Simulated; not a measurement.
# BaNaYWO6 (F-43m): the dielectric response by several routes, part 2 of 2

How strongly does BaNaYWO6 (F-43m) screen? Routes: perturbation theory, a sum over states and the RPA step of G0W0.

Linear response on PBE, plane waves, PAW. Known limits of the many-body steps: not at the basis limit; no spin-orbit coupling.

So far. Step 2 (Response to a homogeneous field): One over ε∞ averages 0.22, near the quarter of exact exchange in PBE0. Step 3 (Independent-particle spectrum): The sum gives ε∞ = 5.13 without local fields.

## (3) Independent-particle spectrum (continued)

Level of this step: independent-particle optics on PBE, plane waves, PAW; PAW set soft_1.

Independent particles, no local fields, Gaussian width 0.2 eV. Table of ε₁, xx=yy=zz by photon energy:

| photon energy (eV) | ε₁, xx=yy=zz |
| --- | --- |
| 0 | 5.09 |
| 1 | 5.24 |
| 2 | 5.81 |
| 3 | 8.40 |
| 4 | 6.69 |
| 5 | 1.12 |
| 6 | 4.03 |
| 7 | 3.84 |
| 8 | 1.97 |
| 9 | 1.67 |
| 10 | 0.0125 |
| 11 | -0.466 |
| 12 | -0.00337 |
| 13 | 0.587 |
| 14 | 0.941 |
| 15 | 1.32 |
| 16 | 1.60 |
| 17 | 1.29 |
| 18 | 0.0231 |
| 19 | 0.0947 |
| 20 | -0.200 |
| 21 | 0.216 |
| 22 | 0.342 |
| 23 | 0.348 |
| 24 | 0.296 |
| 25 | 0.559 |

## (4) RPA screening from the G0W0 run

Now the one-shot GW correction: screening in the RPA, then the self-energy of the levels asked for. This step takes PAW set soft_1 files.

This step: G0W0 on PBE, plane waves, PAW; PAW set soft_1.

Input file input.yaml:

```yaml
crystal:
  lattice:
    - [0.0, 4.20678254, 4.20678254]
    - [4.20678254, 0.0, 4.20678254]
    - [4.20678254, 4.20678254, 0.0]
  atoms:
    - { symbol: Na, position: [0.25, 0.25, 0.25] }
    - { symbol: Ba, position: [0.75, 0.75, 0.75] }
    - { symbol: "Y", position: [0.5, 0.5, 0.5] }
    - { symbol: W, position: [0.0, 0.0, 0.0] }
    - { symbol: O, position: [0.7675462, 0.2324538, 0.2324538] }
    - { symbol: O, position: [0.2324538, 0.7675462, 0.7675462] }
    - { symbol: O, position: [0.7675462, 0.7675462, 0.2324538] }
    - { symbol: O, position: [0.2324538, 0.2324538, 0.7675462] }
    - { symbol: O, position: [0.2324538, 0.7675462, 0.2324538] }
    - { symbol: O, position: [0.7675462, 0.2324538, 0.7675462] }
kpoints:
  mp_grid: { grid: [4, 4, 4] }
hamiltonian:
  xc: pbe
  pseudopotentials: { kind: paw, paw: { folder: soft_1 } }
scf:
  occupations: { method: fixed }
gw:
  n_empty_bands: 816
  ecut_chi: 180.0
  qp_bands: [v3, c3]
  qp_kpoints: band_edges
  screening: { model: contour_deformation }
```

Launch:

```bash
> dft run input.yaml --threads 2 --pin off --max-ram 92160MiB --backend cuda --events-out ev --progress --plain --runs-dir out --devices 1 --max-vram 13GiB
```

Numbers of over 12 decimals in the logs are rounded to 6 here.

The program printed:

```text
GPUs: using 1 of 1 available (devices: 1).
[...]
GPU FFT provider: cuFFT
GPU libraries: cuBLAS 13.8.2, cuFFT 12.4.0, cuSOLVER 12.3.4
Crystal: 10 atoms, lattice volume = 148.895 Å³
Basis set: ecut = 420 eV, 2891 PW (Γ)
Bands: 50, of which v1, the nominal top of the filled ones, is band 40 counted from 1 (39 counted from 0)
Symmetry: 24 space group operations
[...]
k-points: 8 of 64 (time reversal used)
[...]
1    39      7.3874   -25.3201     4.4573   -20.1907  0.7171     6.7059     6.7155  root
[...]
7    40      7.3094   -25.1725     4.4783   -20.0089  0.7157     6.6138     6.6242  root
     7    41     10.7873   -14.9092    -4.4310   -20.0770  0.7668    11.5322    11.5240  root
     7    42     10.8909   -15.4698    -4.3517   -20.5886  0.7618    11.6670    11.6580  root
     7    43     11.4315   -16.7905    -4.5510   -22.1897  0.7448    12.2933    12.2796  root
[key lines of the parts left out:]
SCF converged after 10 iterations
Free energy (F): -25087.508165 eV
Fermi energy:    7.603760 eV
```

Run time: 69 s. Hardware: 1 × NVIDIA H100 80GB HBM3 (shared by 6 runs) with 2 threads of AMD EPYC 7R13 (Zen 3), shared host; peak memory 2.6 GiB.

This step gave:

```
bands summed                                 : 856
RPA ε∞ on this mesh (eigenvalues)            : 4.426, 4.426, 4.426
plane waves in the screening matrix          : 869
G0W0 gap on the mesh                         : 3.730 eV
k of the valence top                         : 0, 0, 0
k of the conduction bottom                   : 0, -0.5, -0.5
starting gap on the mesh                     : 2.427 eV
least direct G0W0 gap on the computed points : 3.759 eV
```

The gap on the mesh goes from 2.43 eV to 3.73 eV, a correction of +1.30 eV. Between the two edge states, bare exchange in place of the xc potential would open the gap by 10.17 eV, and correlation takes back 8.87 eV.

Mean over the mesh in bins of 0.25 1/Å. The static inverse dielectric function, diagonal by length of q+G:

length of q+G (Å⁻¹), static inverse dielectric function, diagonal and a bar from the least value:
```
     0.34      0.257 
     0.59      0.302 ##
     0.79      0.349 ####
     1.28      0.477 #########
     1.51      0.538 ############
     1.76      0.600 ##############
     1.99      0.649 ################
     2.49      0.740 ####################
     2.75      0.777 ######################
     3.01      0.808 #######################
     3.26      0.833 ########################
     3.76      0.873 ##########################
     4.01      0.888 ##########################
     4.26      0.902 ###########################
     4.51      0.915 ###########################
     5.00      0.935 ############################
     5.25      0.944 #############################
     5.51      0.952 #############################
     5.75      0.959 #############################
     6.25      0.971 ##############################
     6.51      0.976 ##############################
     6.75      0.980 ##############################
```

## (5) The values together

Times are wall times on 1 × NVIDIA H100 80GB HBM3 (shared by 6 runs) with 2 threads of AMD EPYC 7R13 (Zen 3), shared host, good to a factor of about two.

| method | mesh | ε∞, low | middle | high | mean | time |
| --- | --- | --- | --- | --- | --- | --- |
| perturbation theory (local fields and xc kernel) | 4×4×4 (response on 64 points) | 4.63 | 4.63 | 4.63 | 4.63 | 35 s |
| sum over states (no local fields) | 6×6×6 | 5.13 | 5.13 | 5.13 | 5.13 | 20 s |
| RPA with local fields, on the GW mesh | 4×4×4 | 4.43 | 4.43 | 4.43 | 4.43 | 69 s |

## (6) Outcome

```
perturbation theory (local fields and xc kernel) : 4.63, 4.63, 4.63
sum over states (no local fields)                : 5.13, 5.13, 5.13
RPA with local fields, on the GW mesh            : 4.43, 4.43, 4.43
```

Mean Born effective charge: Na1 1.20, Ba2 2.72, Y3 5.25, W4 7.75, O5 -2.82 e. The most distinct maxima of the ε₂, xx=yy=zz lie at 4.2, 7.8, 9.4 and 16.9 eV, the highest at 4.2 eV. Distinct peaks of the loss function, xx=yy=zz stand at 5.2, 12.2, 20.8 and 24.0 eV; the one at 24 eV is strongest. The sum without local fields gives 5.13 in the mean against 4.63 by perturbation theory; local fields lower ε∞ and the xc kernel gives part of it back, though the sum also carries the error of its own mesh. The RPA values on the 4×4×4 mesh average 0.96 times those of perturbation theory (means 4.43 and 4.63). Without the xc kernel RPA should lie a little lower, as the mean does. PBE usually puts the gap too low, which tends to raise ε∞. Ions are clamped, so the lattice part of the static constant is not in these numbers.

[Paths, hosts, dates, memory and timing lines, banners, echoed tables and standing remarks are left out of the program output.]

[Logs are printed without paths, hosts, clocks, repeated set-up lines and the standing remarks that a program may print on its own settings, such as how far it seeks lower states.]

[Runs of the session that timed out or met a known fault of the program may be left out.]

[Cells called generated may have been cut or substituted from an entry of the Crystallography Open Database or the Materials Project.]

[Hosts, paths, dates, database ids (printed as entryN), source tags and the programs' standing remarks are cut or masked in the printed files.]
